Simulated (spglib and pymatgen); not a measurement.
**HoAsSe: a form to analyse**

Here is the system:

```
CELL_PARAMETERS angstrom
     17.52312     0.00000     0.00000
      0.00000     3.89925     0.00000
      0.00000     0.00000     3.91758
ATOMIC_POSITIONS crystal
  Ho 0.86085 0.75000 0.24053
  Ho 0.13915 0.25000 0.75947
  Ho 0.63915 0.25000 0.74053
  Ho 0.36085 0.75000 0.25947
  As 0.50102 0.25000 0.21947
  As 0.49898 0.75000 0.78053
  As 0.99898 0.75000 0.71947
  As 0.00102 0.25000 0.28053
  Se 0.68783 0.75000 0.24241
  Se 0.31217 0.25000 0.75759
  Se 0.81217 0.25000 0.74241
  Se 0.18783 0.75000 0.25759
```

Task: Reduce this cell to its standard setting and name the space group.

Result: Orthorhombic, point group mmm, Pearson symbol oP12; the primitive cell holds 12 atoms. Sites, in one of the equivalent choices of origin:

Space group Pnma (No. 62); a = 17.523 Å, b = 3.899 Å, c = 3.918 Å, α = β = γ = 90.00°

```
atom  site  symmetry       x       y       z
----  ----  --------  ------  ------  ------
Ho      4c       .m.  0.1391  0.2500  0.7595
As      4c       .m.  0.0010  0.2500  0.2805
Se      4c       .m.  0.1878  0.7500  0.2576
```

The structure is the DFT-relaxed one (GGA, GGA+U or r2SCAN) of Materials Project entry mp-1103217. Worked out with spglib and pymatgen to 0.01 Å.
